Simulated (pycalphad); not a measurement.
CALPHAD calculation (pycalphad, COST 507 light-alloy database (1999)), 1 atm. The database dates from 1999; later assessments differ in places, in temperatures and in the compounds included. Amounts are mole fractions of atoms.

Task: Give the equilibrium state of Zn-15.75Cu (at.%) at 850 K.

Result: hcp, fraction 0.620, with 19.5 Cu at.%; liquid, fraction 0.380, with 9.7 Cu at.%.

In Cu-Zn the hcp model also describes the ε phase near CuZn₄.
